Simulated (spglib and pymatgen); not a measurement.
# RbLu(SO₄)₂ in P2/c

Space group P2/c (No. 13); a = 8.905 Å, b = 5.117 Å, c = 7.715 Å, α = 90.00°, β = 95.28°, γ = 90.00°

```
atom  site  symmetry       x       y       z
----  ----  --------  ------  ------  ------
Rb      2f         2  0.5000  0.1886  0.7500
Lu      2e         2  0.0000  0.1046  0.7500
S       4g         1  0.2110  0.3210  0.1551
O       4g         1  0.1703  0.5930  0.2007
O       4g         1  0.3537  0.3172  0.0773
O       4g         1  0.0809  0.2041  0.0379
O       4g         1  0.2142  0.1486  0.3124
```

Question: Expand the sites to the full conventional cell.

Answer: 24 atoms, in fractional coordinates:

```json
[
 {"atom": "Rb", "x": "0.5000", "y": "0.1886", "z": "0.7500"},
 {"atom": "Rb", "x": "0.5000", "y": "0.8114", "z": "0.2500"},
 {"atom": "Lu", "x": "0.0000", "y": "0.1046", "z": "0.7500"},
 {"atom": "Lu", "x": "0.0000", "y": "0.8954", "z": "0.2500"},
 {"atom": "S", "x": "0.2110", "y": "0.3210", "z": "0.1551"},
 {"atom": "S", "x": "0.2110", "y": "0.6790", "z": "0.6551"},
 {"atom": "S", "x": "0.7890", "y": "0.3210", "z": "0.3449"},
 {"atom": "S", "x": "0.7890", "y": "0.6790", "z": "0.8449"},
 {"atom": "O", "x": "0.1703", "y": "0.4070", "z": "0.7007"},
 {"atom": "O", "x": "0.1703", "y": "0.5930", "z": "0.2007"},
 {"atom": "O", "x": "0.8297", "y": "0.4070", "z": "0.7993"},
 {"atom": "O", "x": "0.8297", "y": "0.5930", "z": "0.2993"},
 {"atom": "O", "x": "0.3537", "y": "0.3172", "z": "0.0773"},
 {"atom": "O", "x": "0.3537", "y": "0.6828", "z": "0.5773"},
 {"atom": "O", "x": "0.6463", "y": "0.3172", "z": "0.4227"},
 {"atom": "O", "x": "0.6463", "y": "0.6828", "z": "0.9227"},
 {"atom": "O", "x": "0.0809", "y": "0.2041", "z": "0.0379"},
 {"atom": "O", "x": "0.0809", "y": "0.7959", "z": "0.5379"},
 {"atom": "O", "x": "0.9191", "y": "0.2041", "z": "0.4621"},
 {"atom": "O", "x": "0.9191", "y": "0.7959", "z": "0.9621"},
 {"atom": "O", "x": "0.2142", "y": "0.1486", "z": "0.3124"},
 {"atom": "O", "x": "0.2142", "y": "0.8514", "z": "0.8124"},
 {"atom": "O", "x": "0.7858", "y": "0.1486", "z": "0.1876"},
 {"atom": "O", "x": "0.7858", "y": "0.8514", "z": "0.6876"}
]
```

Coordinates from mp-554774 of the Materials Project (computed, not measured). Analysis: spglib and pymatgen, 0.01 Å.
